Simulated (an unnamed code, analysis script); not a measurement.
# EuMg2Sb2: magnetic anisotropy by several levels, part 2 of 2

Which way do the moments of EuMg2Sb2 point, and how firm is the answer?

unnamed code; PBE with U = 6 eV on Eu f, PAW set soft_2.

So far. Step 6 (Moments along [100], mesh 5×5×3): It ends ferromagnetic, with 6.90 μB on the largest site. The orbital moment of Eu no. 1 has a size of 0.014 μB.

## (7) Moments along [120], mesh 5×5×3

Level of this step: unnamed-code DFT on spinors with self-consistent spin-orbit coupling, moments typed along an axis; PBE+U, PAW default (unnamed code).

The input, input.yaml:

```yaml
crystal:
  lattice:
    - [4.695, 0.0, 0.0]
    - [-2.3475, 4.0659892708, 0.0]
    - [0.0, 0.0, 7.724]
  atoms:
    - { symbol: Eu, position: [0.0, 0.0, 0.0], spin: 6.94, spin_axis: [0.0, 1.0, 0.0] }
    - { symbol: Mg, position: [0.3333333333, 0.6666666667, 0.6308] }
    - { symbol: Mg, position: [0.6666666667, 0.3333333333, 0.3692] }
    - { symbol: Sb, position: [0.6666666667, 0.3333333333, 0.7471] }
    - { symbol: Sb, position: [0.3333333333, 0.6666666667, 0.2529] }
kpoints:
  mp_grid: { grid: [5, 5, 3] }
hamiltonian:
  xc: pbe
  hubbard: { sites: [{ species: Eu, l: f, u_eff: 6.0 }] }
scf:
  occupations: { method: fermi_dirac, width: 0.05 }
  max_iter: 120
  convergence: { dr2_threshold: 1.0e-08 }
basis:
  ecutwfc: 420.0
magnetization:
  noncollinear: true
  spin_orbit: true
output:
  hubbard: { sites: [{ species: Eu, l: f }] }
checkpoint:
  read: start
  write: ck
  compress: false
  write_wavefunctions: false
  write_every: 100000
```

The run is started by

```bash
$ dft run input.yaml --threads 2 --pin off --max-ram 8192MiB --backend cpu --events-out ev --progress --plain --runs-dir out
```

Numbers of over 12 decimals in the logs are rounded to 6 here.

What it wrote:

```text
[...]
Crystal: 5 atoms, lattice volume = 147.450 Å³
Basis set: ecut = 420 eV, 2875 PW (Γ)
Bands: 82, of which v1, the nominal top of the filled ones, is band 67 counted from 1 (66 counted from 0)
Symmetry: 2 space group operations + 2 with time reversal
[...]
k-points: 24 of 75 (time reversal used)
[...]
k-point 1: bands = [... 63 lower, 7.2788, 7.2819, 7.6674, 7.6677, 9.2687, 9.3909, 9.9879, 9.9899, ... 11 higher]
  k-point 2: bands = [... 63 lower, 7.1107, 7.2280, 7.4631, 7.5122, 9.2707, 9.5401, 9.8799, 10.1798, ... 11 higher]
  k-point 23: bands = [... 63 lower, 6.4166, 6.4449, 6.8700, 6.8989, 9.5457, 9.8342, 9.9804, 10.2405, ... 11 higher]
Occupation matrices written to <dir>
[...]
Eu0 f_4F: site group D3d (-3m)
[...]
[key lines of the parts left out:]
SCF converged after 10 iterations
Magnetization: |M| = 6.9596 μB,  M = (-0.0000, +6.9596, -0.0000) μB
Free energy (F): -25600.781553 eV
Fermi energy:    8.311212 eV
```

Run time: 73 s. Hardware: 2 threads of Arm Neoverse V2, shared host; peak memory 1.4 GiB.

It ends ferromagnetic, with 6.90 μB on the largest site. The orbital moment of Eu no. 1 has a size of 0.014 μB.

## (8) Moments along [001], mesh 7×7×4

The anisotropy is a small difference of large sums over k, so the mesh is changed to 7×7×4.

input.yaml: that of step 7 with these lines changed.

```diff
@@ -6,3 +6,3 @@
   atoms:
-    - { symbol: Eu, position: [0.0, 0.0, 0.0], spin: 6.94, spin_axis: [0.0, 1.0, 0.0] }
+    - { symbol: Eu, position: [0.0, 0.0, 0.0], spin: 6.94, spin_axis: [0.0, 0.0, 1.0] }
     - { symbol: Mg, position: [0.3333333333, 0.6666666667, 0.6308] }
@@ -12,3 +12,3 @@
 kpoints:
-  mp_grid: { grid: [5, 5, 3] }
+  mp_grid: { grid: [7, 7, 4] }
 hamiltonian:
```

What it wrote:

```text
[...]
Crystal: 5 atoms, lattice volume = 147.450 Å³
Basis set: ecut = 420 eV, 2875 PW (Γ)
Bands: 82, of which v1, the nominal top of the filled ones, is band 67 counted from 1 (66 counted from 0)
Symmetry: 6 space group operations + 6 with time reversal
[...]
k-points: 28 of 196 (time reversal used)
[...]
k-point 27: bands = [... 63 lower, 6.4038, 6.4463, 6.6750, 6.7172, 9.6100, 9.6839, 9.8799, 9.9426, ... 11 higher]
Occupation matrices written to <dir>
[...]
Eu0 f_4F: site group D3d (-3m)
  Eu0 f_4F spinor Tr n = 6.9917  λ = 0.000 0.001 0.001 0.001 0.002 0.002 0.002 0.996 0.996 0.997 0.998 0.998 0.998 0.999  [7× z3 0.14 E1/2u(0.71) | 3× y(3x2-y2) 0.26 E1/2u(0.67) | 4× x(x2-3y2) 0.23 E1/2u(0.75)]
[...]
[key lines of the parts left out:]
SCF converged after 10 iterations
Magnetization: |M| = 6.9597 μB,  M = (+0.0000, +0.0000, +6.9597) μB
Free energy (F): -25600.803406 eV
Fermi energy:    8.277780 eV
```

Wall time 84 s (2 threads); peak memory 1.5 GiB; 2.8 min of CPU time.

It ends ferromagnetic, with 6.90 μB on the largest site. The orbital moment of Eu no. 1 has a size of 0.014 μB.

## (9) Force theorem on 7×7×4

The force theorem adds spin–orbit coupling to the states of one collinear run, with charge and longitudinal magnetisation frozen, and gives all directions at once.

input.yaml, the sections that differ from step 8:

```yaml
crystal:
  lattice:
    - [4.695, 0.0, 0.0]
    - [-2.3475, 4.0659892708, 0.0]
    - [0.0, 0.0, 7.724]
  atoms:
    - { symbol: Eu, position: [0.0, 0.0, 0.0], spin: 6.94 }
    - { symbol: Mg, position: [0.3333333333, 0.6666666667, 0.6308] }
    - { symbol: Mg, position: [0.6666666667, 0.3333333333, 0.3692] }
    - { symbol: Sb, position: [0.6666666667, 0.3333333333, 0.7471] }
    - { symbol: Sb, position: [0.3333333333, 0.6666666667, 0.2529] }
magnetization:
  spin_polarized: true
output:
  eigenstates:
    nscf_kmesh: { grid: [7, 7, 4] }
    top_band: c67
    magnetocrystalline_anisotropy: { directions: [[0.0, 0.0, 1.0], [1.0, 0.0, 0.0], [0.0, 1.0, 0.0]] }
checkpoint:
  read: start
# kpoints, hamiltonian, scf, basis: as in step 8
```

What it wrote:

```text
Warning: checkpoint.read: spin seed differs: saved <digest>, current <digest>; the loaded state replaces the seed-built initial guess (but the starting_ns of a DFT+U solve that opens without the state's occupation matrices), so the run may converge into the producing seed's basin, or, where the symmetry group that follows from this deck's starting moments and starting_ns does not hold the saved magnetisation, lose th [...]
[...]
Crystal: 5 atoms, lattice volume = 147.450 Å³
Basis set: ecut = 420 eV, 2875 PW (Γ)
Bands: 45, of which v1, the nominal top of the filled ones, is band 34 counted from 1 (33 counted from 0)
Symmetry: 12 space group operations
[...]
k-points: 28 of 196
[...]
Stability of the state it starts from, as read at its close in the collinear treatment: not read negative (Ritz values of 1 − χ₀K, real part plus size of imaginary part, from 0.94 to 3.9, by its mixing steps under the symmetry group of the SCF that read it); nothing settles its magnetic order
[...]
SCF iter   4: F=-25586.661885 eV  HF=-25586.661885 eV  |F-HF|=3.07e-9  |Δ(HF+E_count)|=   1.04e-8  Δρ=1.04e-6 (↑1.04e-6 ↓9.62e-7)  dr2=8.71e-9  dr2_m=1.79e-10  M=7.000 μB ∫|m|=7.211 μB  ethr=1.49e-11  ⟨swp⟩=5.3  Hψ=9178  notcnv=0
SCF 1 converged in 4 iterations: F = -25586.661885 eV  dr2 = 8.71e-9
[...]
NSCF: frozen V_eff on 28 k-points
Magnetocrystalline anisotropy: 0 of 28 k-points coupled
Magnetocrystalline anisotropy: 28 of 28 k-points coupled
WARN: output.eigenstates.magnetocrystalline_anisotropy: its error can be most of it. The directions' energies differ by 7.79e-5 eV, and taking the induced magnetisation to first order in the spin–orbit coupling leaves an estimated error of 1.00e-4 eV. Compare self-consistent runs with magnetization.spin_orbit
SCF converged after 4 iterations
Magnetization: 7.0000 μB (37.0000 up, 30.0000 down)
Absolute magnetization: 7.2120 μB (∫|ρ↑−ρ↓|, with the PAW one-centre terms)
[...]
Per-site moments (μB) at R_I (Å): [(6.941711, 1.378234), (-0.00798412, 1.177947), (-0.00798412, 1.177947), (-0.023631, 1.177947), (-0.023631, 1.177947)]
Free energy (F): -25586.661885 eV
[...]
Internal energy: -25586.661829 eV  (E = F + TS)
E sigma→0 (E₀):  -25586.661857 eV
Entropy (-TS):   -0.000056 eV (-0.011 meV/atom)
Fermi energy:    8.195436 eV
[...]
--- Band table (eV; the first three rows and the last of 56) ---
  k-point 0 ↑: bands = [... 30 lower, 5.8480, 5.8997, 6.5743, 6.5743, 7.8939, 7.8939, 7.9667, 9.4022, ... 7 higher]
  k-point 1 ↑: bands = [... 30 lower, 5.8490, 5.8997, 6.6858, 6.6858, 6.9186, 7.6626, 7.6626, 9.2934, ... 7 higher]
  k-point 2 ↑: bands = [... 30 lower, 5.8501, 5.8997, 6.0805, 6.8565, 6.8565, 7.3915, 7.3915, 9.2461, ... 7 higher]
  k-point 27 ↓: bands = [... 30 lower, 9.8880, 9.9433, 11.2352, 11.6240, 12.0117, 12.5267, 12.5547, 12.9000, ... 7 higher]
Occupation matrices written to <dir>
```

It took 84 s on 2 threads; peak memory 0.84 GiB.

magnetocrystalline_anisotropy.tsv:

```text
# direction_x	direction_y	direction_z	energy_mev	energy_tetrahedra_mev	beyond_first_order_mev	atom_0_mev	atom_1_mev	atom_2_mev	atom_3_mev	atom_4_mev	orbital_0_along_direction_mub	orbital_1_along_direction_mub	orbital_2_along_direction_mub	orbital_3_along_direction_mub	orbital_4_along_direction_mub
# format = dft-magnetocrystalline-anisotropy/3
# nscf_kmesh_grid = 7 7 4
# nscf_kmesh_shift = 0 0 0
# n_bands = 101
# occupation_method = fermi_dirac
# smearing_width_ev = 0.05
# xc_rung = gga
# a1_ang = 4.695 0 0
# a2_ang = -2.3475 4.06599 0
# a3_ang = 0 0 7.724
# atom = 0 Eu 0 0 0
# atom = 1 Mg 0.333333 0.666667 0.6308
# atom = 2 Mg 0.666667 0.333333 0.3692
# atom = 3 Sb 0.666667 0.333333 0.7471
# atom = 4 Sb 0.333333 0.666667 0.2529
# kernel_functional = own
# kernel_scale = 1.01429
# goldstone_residual = 0.0228475
# bands_end_over_fermi_ev = 25.9273
# easy_direction_run = 1
# easy_direction_tetrahedra = 1
0	0	1	0	0	0.100074	0	0	0	0	0	0.000666496	0.000282772	0.000282772	-0.000311452	-0.000311452
1	0	0	-0.0778947	-0.0760646	0.0999469	-0.0582533	-0.000100894	-0.000100894	-0.00882117	-0.00882118	0.000329542	0.000403243	0.000403243	-0.000512998	-0.000512998
0	1	0	-0.0778927	-0.0760629	0.099945	-0.0582484	-0.000100902	-0.000100902	-0.00882144	-0.00882144	0.000329575	0.00040324	0.00040324	-0.000512983	-0.000512983
```

The spin–orbit runs not shown (2) differ from those above in the direction alone.

## (10) Side runs that gave no result

| changed | outcome |
| --- | --- |
| crystal.lattice | cut off at the time limit |

## (11) The ladder

Directions (Cartesian, up to a sign that does not matter): [001] = (0, 0, 1); [100] = (1, 0, 0); [120] = (0, 1, 0).

Energies by direction:

| method | basis | mesh | smearing (eV) | E [001] (meV/cell) | E [100] (meV/cell) | E [120] (meV/cell) | cost of the runs that converged (core minutes) |
| --- | --- | --- | --- | --- | --- | --- | --- |
| self-consistent | PAW | 5x5x3 | 0.05 | 0 | -0.1019 | -0.1019 | 6.195 |
| self-consistent | PAW | 7x7x4 | 0.05 | 0 | -0.0979 | -0.0979 | 15.23 |
| force theorem | PAW | 7x7x4 | 0.05 | 0 | -0.0779 | -0.0779 | 2.763 |

Atoms are numbered from 1 in the order of the input (the log counts from 0); those that repeat these sizes, with either sign, are left out. Spin and orbital moments of the d and f shells:

| method | basis | mesh | direction | atom | shell spin along it (μB) | orbital moment along it (μB) |
| --- | --- | --- | --- | --- | --- | --- |
| self-consistent | PAW | 5x5x3 | [001] | Eu no. 1 | 6.937 | 0.014 |
| self-consistent | PAW | 5x5x3 | [100] | Eu no. 1 | 6.936 | 0.014 |
| self-consistent | PAW | 5x5x3 | [120] | Eu no. 1 | 6.936 | 0.014 |
| self-consistent | PAW | 7x7x4 | [001] | Eu no. 1 | 6.936 | 0.014 |
| self-consistent | PAW | 7x7x4 | [100] | Eu no. 1 | 6.936 | 0.014 |
| self-consistent | PAW | 7x7x4 | [120] | Eu no. 1 | 6.936 | 0.014 |

## (12) Summary of results

| Property | Result |
| --- | --- |
| easy direction among those tried, spin–orbit part | [100] and [120] (alike) |
| hardest less easiest direction, mesh 7x7x4 | 0.0979 meV a cell of 5 atoms |
| orbital moment of Eu no. 1 along its axis, moments [100] | 0.014 μB |

**Reading.** The easy direction among those tried is [100] and [120], by 0.0979 meV a cell against the hardest one tried, on the mesh 7x7x4. All levels agree on the spin–orbit part's easy direction. E([100]) − E([001]) runs from -0.102 to -0.0779 meV over the levels, while their cost spans 2.8 to 15 core minutes. On the mesh 7x7x4 the force theorem gives 0.0779 meV for E([001]) − E([100]) where self-consistent runs give 0.0979, at 0.18 times their cost. The size of the anisotropy is not settled between the levels. The program marks its force-theorem result as in doubt. On Eu no. 1 the orbital moment's part along the typed axis, for moments [100], is parallel to the spin, 0.20 % of it. The computed spin is that inside the atom's sphere, and the spin state or order of the run can differ from the sample's. Where the measured value is a saturation moment an atom, the cell's net moment is the closer match: 7 μB a magnetic atom. Under a U each direction can settle in its own orbital filling, and a small difference of fillings would enter these energies unseen. Only a few collinear orders of small cells were compared at the start, and the real order can be another. Magnetic dipole terms are not in these energies. Point dipoles of the size of the site spins, for a spherical sample, add -0.095 meV for «[100]» and -0.095 meV for «[120]» against «[001]», which leaves the lowest direction as it is.

Computed beside measured:

```
        quantity  measured  spin moment (collinear run)  spin plus orbital moment (spin–orbit run)
moment (Eu) (μB)         7                6.94 (-0.8 %)                              6.91 (-1.3 %)
```

Measured values from arxiv:2204.05261 (2022).

How well it matches: For the moment, of the levels listed nearest comes spin moment (collinear run) (-0.8 %) and farthest spin plus orbital moment (spin–orbit run) (-1.3 %). No cell relaxation is part of this session.

[Logs and program files are shortened in this print: banners, set-up blocks, solver, clock and traceback lines can be left out without a mark of their own.]

[Logs are printed without paths, hosts, clocks, repeated set-up lines and the standing remarks that a program may print on its own settings, such as how far it seeks lower states.]

[Hosts, paths, dates, database ids (printed as entryN), source tags and the programs' standing remarks are cut or masked in the printed files.]
